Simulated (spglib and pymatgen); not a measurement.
Space group Fm-3m (No. 225); a = 11.765 Å, b = 11.765 Å, c = 11.765 Å, α = 90.00°, β = 90.00°, γ = 90.00°

```
atom  site  symmetry       x       y       z
----  ----  --------  ------  ------  ------
Cs      8c      -43m  0.2500  0.2500  0.2500
Cs      4b      m-3m  0.5000  0.5000  0.5000
Tb      4a      m-3m  0.0000  0.0000  0.0000
Cl     24e      4m.m  0.0000  0.0000  0.2240
```

### Question
With the formal charges Cs +1, Tb +3, Cl -1, give the electrostatic site potentials and the Ewald energy per formula unit.

### Answer
Ewald energy -69.96 eV per Cs3TbCl6 (-6750 kJ/mol). Potentials: Cs (8c) -6.55 V, Cs (4b) -8.81 V, Tb (4a) -22.17 V, Cl (24e) 8.58 V (zero of potential: the cell average). This is the point-charge term alone, without repulsion, polarisation or covalency.

Coordinates from mp-1112345 of the Materials Project (computed, not measured). By spglib and pymatgen, symprec 0.01 Å.
